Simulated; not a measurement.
## Lattice dynamics of InAg (Pm-3m)

Wanted: phonon frequencies of InAg (Pm-3m) and what follows from them.

Calculated with an electronic-structure code; DFT PBEsol, scalar-relativistic, plane waves, PAW; PAW set soft_1.

Most raw output is cut from this account.

### 1. Set-up

Symmetry: Pm-3m, No. 221, cubic system. Conventional cell: a = 3.465 Å, b = 3.465 Å, c = 3.465 Å, α = 90.00°, β = 90.00°, γ = 90.00°. Nearest to In lie 8 Ag at 3.00 Å. Nearest to Ag lie 8 In at 3.00 Å. Farther neighbours are not listed.

### 2. Relaxation

The cell and atoms are relaxed, since residual forces and stress would shift the frequencies.

Contents of input.yaml:

```yaml
crystal:
  lattice:
    - [3.46478866, 0.0, 0.0]
    - [0.0, 3.46478866, 0.0]
    - [0.0, 0.0, 3.46478866]
  atoms:
    - { symbol: In, position: [0.5, 0.5, 0.5] }
    - { symbol: Ag, position: [0.0, 0.0, 0.0] }
kpoints:
  mp_grid: { grid: [12, 12, 12] }
hamiltonian:
  xc: pbesol
  pseudopotentials: { kind: paw, paw: { folder: soft_1 }, xc_functional: pbe }
scf:
  occupations: { method: gaussian, width: 0.1 }
output:
  forces: true
  stress: true
  eigenvalues: true
relax:
  adjacent_minimum: "off"
  f_tol: 0.005
  max_steps: 80
  cell: { stress_tol: 0.05 }
```

Started as:

```sh
dft run input.yaml --threads 4 --pin off --max-ram 10240MiB --backend cpu --events-out ev --progress --plain --runs-dir out
```

It took 4.8 s on 4 threads of Arm Neoverse V1, shared host; peak memory 0.39 GiB; 17 s of CPU time.

Relaxation path:

| step | energy less that of the first step (eV) | largest force component (eV/Å) | pressure (GPa) | volume (Å³) |
| --- | --- | --- | --- | --- |
| 1 | 0.0000 | 0.0000 | -2.27 | 41.59 |
| 2 | -0.0089 | 0.0000 | 1.13 | 39.56 |
| 3 | -0.0109 | 0.0000 | -0.08 | 40.21 |
| 4 | -0.0109 | 0.0000 | 0.00 | 40.16 |
| 5* | -0.0105 | 0.0000 | 0.00 | 40.16 |

Relaxation steps marked * repeat the geometry before them on a plane-wave basis chosen anew for their cell, so energy and pressure can jump there.

Forces are held to the 48 operations that the run works with; a distortion that breaks them can't arise in this run.

| conventional cell, symmetrised | before | after | change |
| --- | --- | --- | --- |
| a (Å) | 3.465 | 3.425 | -1.2 % |
| b (Å) | 3.465 | 3.425 | -1.2 % |
| c (Å) | 3.465 | 3.425 | -1.2 % |
| volume (Å³/atom) | 20.80 | 20.08 | -3.4 % |

Final coordinates:

```cif
data_structure
_symmetry_space_group_name_H-M 'P 1'
_symmetry_Int_Tables_number 1
_cell_length_a 3.4246
_cell_length_b 3.4246
_cell_length_c 3.4246
_cell_angle_alpha 90.000
_cell_angle_beta 90.000
_cell_angle_gamma 90.000
_cell_volume 40.16
loop_
_atom_site_label
_atom_site_type_symbol
_atom_site_fract_x
_atom_site_fract_y
_atom_site_fract_z
_atom_site_occupancy
In1 In 0.50000 0.50000 0.50000 1
Ag2 Ag 0.00000 0.00000 0.00000 1
```

This step gave:

```yaml
pressure: 0.001358 GPa
volume_per_atom: 20.08 Å³
gap_on_the_k_mesh: 0 eV
```

In this step the volume went from 20.80 to 20.08 Å³/atom.

### 3. Tight relaxation

Phonons need a cell at rest on their own settings, so the relaxation is repeated with tight tolerances on forces and stress on the k mesh and occupations of the first response run.

input.yaml, the sections that differ from step 2:

```yaml
crystal:
  lattice:
    - [3.4246377299, 0.0, 0.0]
    - [0.0, 3.4246377299, 0.0]
    - [0.0, 0.0, 3.4246377299]
  atoms:
    - { symbol: In, position: [0.5, 0.5, 0.5] }
    - { symbol: Ag, position: [0.0, 0.0, 0.0] }
scf:
  occupations: { method: methfessel_paxton, width: 0.2 }
relax:
  adjacent_minimum: "off"
  f_tol: 0.001
  max_steps: 60
  cell: { stress_tol: 0.01 }
# kpoints, hamiltonian, output: as in step 2
```

The job ended after 3.7 s (4 threads; peak memory 0.38 GiB; 13 s of CPU time).

Little changed from the start: no atom moved by 0.005 Å and no cell edge by 0.1 %.

This step gave:

| Quantity | Value |
| --- | --- |
| pressure | 5.75e-5 GPa |

The forces vanish by symmetry and the pressure is 0.000 GPa, within the tolerances set. The cell now holds 20.08 Å³/atom.

### 4. Zone-centre response

The zone centre comes first: it holds the modes that light can see, as far as symmetry allows. No field response is asked, since the mesh shows no gap.

input.yaml, the sections that differ from step 3:

```yaml
crystal:
  lattice:
    - [3.4242816456, 0.0, 0.0]
    - [0.0, 3.4242816456, 0.0]
    - [0.0, 0.0, 3.4242816456]
  atoms:
    - { symbol: In, position: [0.5, 0.5, 0.5] }
    - { symbol: Ag, position: [0.0, 0.0, 0.0] }
output:
  eigenvalues: true
phonons:
  method: dfpt
# kpoints, hamiltonian, scf: as in step 3
# relax: removed
```

Wall time 11 s (4 threads); peak memory 0.71 GiB; 38 s of CPU time.

Numbers from this step:

| Property | Result |
| --- | --- |
| sum-rule residual before enforcement | 1.61e-5 eV/Å² |
| point group | m-3m |
| highest optical mode at the zone centre (no LO-TO term) | 105.2 cm⁻¹ |
| lowest optical zone-centre mode | 105.2 cm⁻¹ |

Patterns of degenerate modes are one choice out of their space. Modes at Γ, with each element's share of the kinetic energy:

| mode | frequency (cm⁻¹) | symmetry | In % | Ag % |
| --- | --- | --- | --- | --- |
| 1 | 0.0 | acoustic | 52 | 48 |
| 2 | 0.0 | acoustic | 52 | 48 |
| 3 | 0.0 | acoustic | 52 | 48 |
| 4 | 105.2 | T1u | 48 | 52 |
| 5 | 105.2 | T1u | 48 | 52 |
| 6 | 105.2 | T1u | 48 | 52 |

Displacements in mode 6 (105.2 cm⁻¹), the largest set to 1:
```
In1  0.00  0.00 -0.94
Ag2  0.00  0.00  1.00
```

Before it was imposed, the acoustic sum rule was missed by 1.6e-5 eV/Å². Small misses are needed for a sound result but don't prove that mesh and cutoff are converged. The lowest optical mode is real, 105 cm⁻¹.

### 5. Response at finite wavevector

Stability and thermal properties need the whole zone. Linear response on a 4×4×4 q mesh gives force constants as far as a supercell of that size would.

Changes to input.yaml since step 4:

```diff
@@ -19 +19,8 @@
   method: dfpt
+  qmesh: [4, 4, 4]
+  temperatures: { t_max: 1000, t_step: 50 }
+  qpath:
+    path:
+      - [[0.0, 0.0, 0.0], [0.0, 0.5, 0.0], [0.5, 0.5, 0.0], [0.0, 0.0, 0.0], [0.5, 0.5, 0.5], [0.0, 0.5, 0.0]]
+      - [[0.5, 0.5, 0.5], [0.5, 0.5, 0.0]]
+    npoints: 10
```

It took 4.8 min on 4 threads; peak memory 2.1 GiB.

This step gave:

| Quantity | Value |
| --- | --- |
| sum-rule residual before enforcement | 1.81e-5 eV/Å² |
| lowest frequency on the path | -47.05 cm⁻¹ |
| highest frequency on the path or at a solved wavevector | 136.8 cm⁻¹ |
| lowest mode on the q mesh (acoustic modes at Γ apart) | -47.05 cm⁻¹ |

Frequencies (cm⁻¹) solved at each irreducible wavevector; negative means imaginary. Frequencies by wavevector, by row:

| q in reciprocal lattice units | star | mode 1 | mode 2 | mode 3 | mode 4 | mode 5 | mode 6 |
| --- | --- | --- | --- | --- | --- | --- | --- |
| 0 0 0 | 1 | 0 | 0 | 0 | 105.2 | 105.2 | 105.2 |
| 0 0 0.25 | 6 | 32.5 | 32.5 | 54.9 | 95.2 | 95.2 | 110.7 |
| 0 0 -0.5 | 3 | 62.6 | 62.6 | 73.2 | 73.2 | 76.3 | 113.4 |
| 0 0.25 0.25 | 12 | -27.1 | 47.5 | 67.6 | 88.5 | 101.6 | 121.7 |
| 0 0.25 -0.5 | 12 | 22.3 | 44 | 71.5 | 74.3 | 119.1 | 130 |
| 0 -0.5 -0.5 | 3 | -47 | -47 | 71.9 | 71.9 | 136.8 | 136.8 |
| 0.25 0.25 0.25 | 8 | 26.6 | 26.6 | 54.5 | 112.1 | 112.1 | 115.9 |
| 0.25 0.25 -0.5 | 12 | -14.7 | 39.1 | 64.5 | 90.4 | 120 | 124.7 |
| 0.25 -0.5 -0.5 | 6 | 9.6 | 9.6 | 70.9 | 91.1 | 125.9 | 125.9 |
| -0.5 -0.5 -0.5 | 1 | 66.5 | 66.5 | 66.5 | 98.8 | 98.8 | 98.8 |

Interpolated from a 4×4×4 q mesh. Phonon branches along the path, in cm⁻¹:

| point | branch 1 | branch 2 | branch 3 | branch 4 | branch 5 | branch 6 |
| --- | --- | --- | --- | --- | --- | --- |
| Γ | 0 | 0 | 0 | 105 | 105 | 105 |
| halfway | 32 | 32 | 55 | 95 | 95 | 111 |
| X | 63 | 63 | 73 | 73 | 76 | 113 |
| halfway | 22 | 44 | 72 | 74 | 119 | 130 |
| M | -47 | -47 | 72 | 72 | 137 | 137 |
| halfway | -27 | 48 | 68 | 88 | 102 | 122 |
| Γ | 0 | 0 | 0 | 105 | 105 | 105 |
| halfway | 27 | 27 | 54 | 112 | 112 | 116 |
| R | 66 | 66 | 66 | 99 | 99 | 99 |
| halfway | -15 | 39 | 64 | 90 | 120 | 125 |
| X | 63 | 63 | 73 | 73 | 76 | 113 |
| jump to R | 66 | 66 | 66 | 99 | 99 | 99 |
| halfway | 10 | 10 | 71 | 91 | 126 | 126 |
| M | -47 | -47 | 72 | 72 | 137 | 137 |

Tetrahedra on a 20×20×20 mesh, mean over bins of 2 cm-1. Interpolated from a 4×4×4 q mesh. Phonon density of states against wavenumber; read off at these points:

wavenumber (cm⁻¹), phonon density of states (1/cm⁻¹/cell) and a bar:
```
    -47.0     0.0002 
    -41.0     0.0064 ##
    -35.0     0.0104 ###
    -27.0     0.0167 #####
    -21.0     0.0189 ######
    -15.0     0.0186 ######
    -13.0     0.0203 ######
     -9.0     0.0145 ####
     -3.0     0.0132 ####
      3.0     0.0123 ####
     11.0     0.0137 ####
     17.0     0.0163 #####
     23.0     0.0204 ######
     29.0     0.0253 ########
     35.0     0.0358 ###########
     41.0     0.0342 ###########
     49.0     0.0346 ###########
     55.0     0.0357 ###########
     61.0     0.0561 #################
     67.0     0.0799 #########################
     69.0     0.0853 ###########################
     73.0     0.0097 ###
     79.0     0.0307 #########
     87.0     0.0384 ############
     93.0     0.0636 ####################
     99.0     0.0537 #################
    105.0     0.0317 ##########
    111.0     0.0359 ###########
    117.0     0.0680 #####################
    123.0     0.0965 ##############################
    125.0     0.0899 ############################
    131.0     0.0415 #############
    137.0     0.0049 #
```

Phonopy on the run's constants, 17x17x17 mesh, Gaussian sigma 2.0 cm-1. Interpolated from a 4×4×4 q mesh. Partial phonon density of states against wavenumber; read off at these points; values in 1/cm⁻¹/cell:

| wavenumber (cm⁻¹) | Ag | In |
| --- | --- | --- |
| -55.0 | 0 | 0 |
| -50.0 | 1.1e-4 | 5.2e-5 |
| -45.0 | 0.00220 | 0.00117 |
| -40.0 | 0.00444 | 0.00238 |
| -35.0 | 0.00749 | 0.00410 |
| -30.0 | 0.00962 | 0.00539 |
| -25.0 | 0.0120 | 0.00735 |
| -20.0 | 0.0127 | 0.00806 |
| -15.9 | 0.0148 | 0.0097 |
| -15.0 | 0.0148 | 0.00960 |
| -10.0 | 0.00922 | 0.00554 |
| -5.0 | 0.00915 | 0.00620 |
| 0.0 | 0.00130 | 9.7e-4 |
| 5.0 | 0.00265 | 0.00177 |
| 10.0 | 0.00549 | 0.00377 |
| 15.0 | 0.0110 | 0.00727 |
| 20.0 | 0.0120 | 0.00788 |
| 25.0 | 0.0144 | 0.00869 |
| 30.0 | 0.0177 | 0.0108 |
| 35.0 | 0.0216 | 0.0115 |
| 40.0 | 0.0228 | 0.0128 |
| 45.0 | 0.0219 | 0.0106 |
| 50.0 | 0.0243 | 0.0118 |
| 55.0 | 0.0267 | 0.00956 |
| 60.0 | 0.0406 | 0.0111 |
| 65.0 | 0.0617 | 0.00957 |
| 67.5 | 0.0678 | 0.00826 |
| 70.0 | 0.0558 | 0.00681 |
| 75.0 | 0.00850 | 0.0163 |
| 80.0 | 0.00695 | 0.0243 |
| 85.0 | 0.00936 | 0.0273 |
| 90.0 | 0.0120 | 0.0357 |
| 95.0 | 0.0138 | 0.0428 |
| 100.0 | 0.0131 | 0.0327 |
| 105.0 | 0.0117 | 0.0236 |
| 110.0 | 0.0117 | 0.0233 |
| 115.0 | 0.0179 | 0.0407 |
| 120.0 | 0.0242 | 0.0536 |
| 123.5 | 0.0279 | 0.0613 |
| 125.0 | 0.0257 | 0.0562 |
| 130.0 | 0.0155 | 0.0317 |
| 135.0 | 0.00805 | 0.0157 |
| 140.0 | 4.5e-4 | 8.6e-4 |
| 145.0 | 0 | 0 |

Second derivatives of the energy by pair, one row for each kind of neighbour of each atom listed. Each entry sums the pair over the periodic images of the supercell that the q mesh stands for, and in a polar crystal it holds the long-range dipole part too. Force constants by pair, by row:

| atom | neighbour | distance (Å) | third of the trace (eV/Å²) | along the pair's line (eV/Å²) |
| --- | --- | --- | --- | --- |
| In1 | itself | 0 | 3.686 | – |
| In1 | Ag | 2.966 | -0.2977 | -1.283 |
| In1 | In | 3.424 | -0.1611 | -0.6619 |
| In1 | In | 4.843 | -0.031 | -0.1219 |
| In1 | Ag | 5.679 | 0.0079 | 0.0221 |
| In1 | In | 5.931 | 6.00e-4 | -0.0234 |
| In1 | In | 6.849 | -0.0213 | -0.0712 |
| In1 | Ag | 7.463 | -0.0029 | -0.0138 |
| Ag2 | itself | 0 | 2.048 | – |
| Ag2 | In | 2.966 | -0.2977 | -1.283 |
| Ag2 | Ag | 3.424 | 0.0013 | -0.0523 |
| Ag2 | Ag | 4.843 | -0.0123 | -0.0421 |
| Ag2 | In | 5.679 | 0.0079 | 0.0221 |
| Ag2 | Ag | 5.931 | 0.0182 | 0.0758 |
| Ag2 | Ag | 6.849 | -0.0188 | -0.0461 |
| Ag2 | In | 7.463 | -0.0029 | -0.0138 |

Symmetry leaves 10 wavevectors to solve. The lowest mode among them, the acoustic zeros apart, lies at q = (0, -0.5, -0.5) and is imaginary, 47.0i cm⁻¹, so the energy falls along it.

### 6. Isotope substitution, element Ag, natural mass 107.868 amu

An isotope changes the mass and not the force constants, so no new electronic calculation is needed; the shifts show which modes move this element.

The same force constants with the mass of Ag changed from 107.868 to 108.905 u (phonopy, no LO-TO term). Both lists are sorted by frequency; levels can cross, so a row need not hold one and the same mode. Modes under 3 cm⁻¹ are left out. Isotope shifts, by row:

| q | rank | natural mass (cm⁻¹) | changed mass (cm⁻¹) |
| --- | --- | --- | --- |
| 0 0 0 | 4 | 105.2 | 105 |
| 0 0 0 | 5 | 105.2 | 105 |
| 0 0 0 | 6 | 105.2 | 105 |
| 0 0 0.25 | 1 | 32.5 | 32.42 |
| 0 0 0.25 | 2 | 32.5 | 32.42 |
| 0 0 0.25 | 3 | 54.86 | 54.66 |
| 0 0 0.25 | 4 | 95.18 | 94.97 |
| 0 0 0.25 | 5 | 95.18 | 94.97 |
| 0 0 0.25 | 6 | 110.7 | 110.5 |
| 0 0 -0.5 | 1 | 62.58 | 62.28 |
| 0 0 -0.5 | 2 | 62.58 | 62.28 |
| 0 0 -0.5 | 3 | 73.2 | 73.2 |
| 0 0 -0.5 | 4 | 73.2 | 73.2 |
| 0 0 -0.5 | 5 | 76.27 | 75.9 |
| 0 0 -0.5 | 6 | 113.4 | 113.4 |
| 0 0.25 0.25 | 1 | -27.06 | -26.98 |
| 0 0.25 0.25 | 2 | 47.55 | 47.42 |
| 0 0.25 0.25 | 3 | 67.64 | 67.34 |
| 0 0.25 0.25 | 4 | 88.47 | 88.29 |
| 0 0.25 0.25 | 5 | 101.6 | 101.6 |
| 0 0.25 0.25 | 6 | 121.7 | 121.4 |

A mode of this element alone would shift by -0.48 %. The highest zone-centre frequency without the field goes from 105.2 to 105.0 cm⁻¹ (-0.2 %). The product of the frequency ratios over all optical modes at Γ is 0.993; the product rule, (m/m′)^(3k/2) (M′/M)^(3/2) with k = 1 such atoms and M the mass of the cell, gives 0.993.

### 7. Isotope substitution, element In, natural mass 114.818 amu

The same for In, from 114.82 to 112.90 u.

The same force constants with the mass of In changed from 114.818 to 112.904 u (phonopy, no LO-TO term). Both lists are sorted by frequency; levels can cross, so a row need not hold one and the same mode. Modes under 3 cm⁻¹ are left out. Isotope shifts, by row:

| q | rank | natural mass (cm⁻¹) | changed mass (cm⁻¹) |
| --- | --- | --- | --- |
| 0 0 0 | 4 | 105.2 | 105.7 |
| 0 0 0 | 5 | 105.2 | 105.7 |
| 0 0 0 | 6 | 105.2 | 105.7 |
| 0 0 0.25 | 1 | 32.5 | 32.63 |
| 0 0 0.25 | 2 | 32.5 | 32.63 |
| 0 0 0.25 | 3 | 54.86 | 54.97 |
| 0 0 0.25 | 4 | 95.18 | 95.62 |
| 0 0 0.25 | 5 | 95.18 | 95.62 |
| 0 0 0.25 | 6 | 110.7 | 111.4 |
| 0 0 -0.5 | 1 | 62.58 | 62.58 |
| 0 0 -0.5 | 2 | 62.58 | 62.58 |
| 0 0 -0.5 | 3 | 73.2 | 73.82 |
| 0 0 -0.5 | 4 | 73.2 | 73.82 |
| 0 0 -0.5 | 5 | 76.27 | 76.27 |
| 0 0 -0.5 | 6 | 113.4 | 114.3 |
| 0 0.25 0.25 | 1 | -27.06 | -27.15 |
| 0 0.25 0.25 | 2 | 47.55 | 47.72 |
| 0 0.25 0.25 | 3 | 67.64 | 67.68 |
| 0 0.25 0.25 | 4 | 88.47 | 88.89 |
| 0 0.25 0.25 | 5 | 101.6 | 102.4 |
| 0 0.25 0.25 | 6 | 121.7 | 122.3 |

A mode of this element alone would shift by +0.84 %. The highest zone-centre frequency without the field goes from 105.2 to 105.7 cm⁻¹ (+0.4 %). The product of the frequency ratios over all optical modes at Γ is 1.012; the product rule, (m/m′)^(3k/2) (M′/M)^(3/2) with k = 1 such atoms and M the mass of the cell, gives 1.012.

### 8. Summary of results

| Quantity | Value |
| --- | --- |
| space group after relaxation (within 0.01 Å) | Pm-3m |
| volume per atom | 20.1 Å³ |
| electronic character | no gap on this mesh |
| highest optical mode at the zone centre (no LO-TO term) | 105 cm⁻¹ |
| lowest optical zone-centre mode | 105 cm⁻¹ |
| lowest mode on the q mesh (acoustic modes at Γ apart) | -47.0 cm⁻¹ |
| highest frequency on the path or at a solved wavevector | 137 cm⁻¹ |
| imaginary modes on the 4×4×4 q mesh | yes |

Modes are clearly imaginary (beyond 10i cm⁻¹) at 3 of the 10 irreducible wavevectors, most at q = (0, -0.5, -0.5) (47.0i cm⁻¹), so this structure is not a minimum of the energy. The optical modes at Γ form one degenerate level at 105 cm⁻¹. With no gap, or one that is small against the smearing, the frequencies hang on the k mesh and the smearing, most of all near Kohn anomalies. The PAW files were made for PBE and serve the other functionals too. These are harmonic frequencies at zero temperature: anharmonic shifts, linewidths and thermal expansion are left out.

[Logs are printed without paths, hosts, clocks, repeated set-up lines and the standing remarks that a program may print on its own settings, such as how far it seeks lower states.]

[Hosts, paths, dates, database ids (printed as entryN), source tags and the programs' standing remarks are cut or masked in the printed files.]
